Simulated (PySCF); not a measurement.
Gas-phase reaction: CH3SH + CH2 = (CH3)2S

Computed with PySCF (xtb for GFN2) and rigid-rotor harmonic-oscillator thermochemistry at 1 bar. † marks an energy on the PBE0/def2-TZVP geometry and frequencies; other levels use their own. CCSD(T) freezes the core. Open shells (unrestricted): CH2 (multiplicity 3); the rest are closed-shell singlets. GFN2 has no spin-polarisation term. B3LYP is the form with VWN-RPA correlation. CCSD(T) isn't extrapolated to the basis-set limit; its ΔH°(298 K) is -379.3 kJ in def2-SVP and -393.6 kJ in def2-TZVPP. The harmonic model lacks anharmonicity and excited electronic states, which grow with temperature; levels with a mode under 35 cm⁻¹ are left out. Internal rotation in CH3SH, (CH3)2S is treated as a harmonic vibration of one conformer, which makes the entropy rough.

ΔH° and ΔS° at 298 K: B3LYP/def2-TZVP† -391 kJ, -165 J/K; BLYP/def2-TZVP† -389 kJ, -165 J/K; CCSD(T)/def2-SVP† -379 kJ, -165 J/K; GFN2-xTB -554 kJ, -162 J/K; HF/def2-TZVP† -258 kJ, -165 J/K.

Question: With the heat capacities included, give log10 K (1 bar) at 800, 1000, 1200, 1600, 2000 K from B3LYP/def2-TZVP†, BLYP/def2-TZVP†, CCSD(T)/def2-SVP†, GFN2-xTB, HF/def2-TZVP†.

Answer: 
```json
[
 {"T (K)": "800", "B3LYP/def2-TZVP†": "16.8", "BLYP/def2-TZVP†": "16.6", "CCSD(T)/def2-SVP†": "16.0", "GFN2-xTB": "27.6", "HF/def2-TZVP†": "8.1"},
 {"T (K)": "1000", "B3LYP/def2-TZVP†": "11.7", "BLYP/def2-TZVP†": "11.5", "CCSD(T)/def2-SVP†": "11.0", "GFN2-xTB": "20.3", "HF/def2-TZVP†": "4.7"},
 {"T (K)": "1200", "B3LYP/def2-TZVP†": "8.3", "BLYP/def2-TZVP†": "8.1", "CCSD(T)/def2-SVP†": "7.7", "GFN2-xTB": "15.5", "HF/def2-TZVP†": "2.5"},
 {"T (K)": "1600", "B3LYP/def2-TZVP†": "4.0", "BLYP/def2-TZVP†": "4.0", "CCSD(T)/def2-SVP†": "3.6", "GFN2-xTB": "9.5", "HF/def2-TZVP†": "-0.3"},
 {"T (K)": "2000", "B3LYP/def2-TZVP†": "1.5", "BLYP/def2-TZVP†": "1.5", "CCSD(T)/def2-SVP†": "1.2", "GFN2-xTB": "5.9", "HF/def2-TZVP†": "-1.9"}
]
```
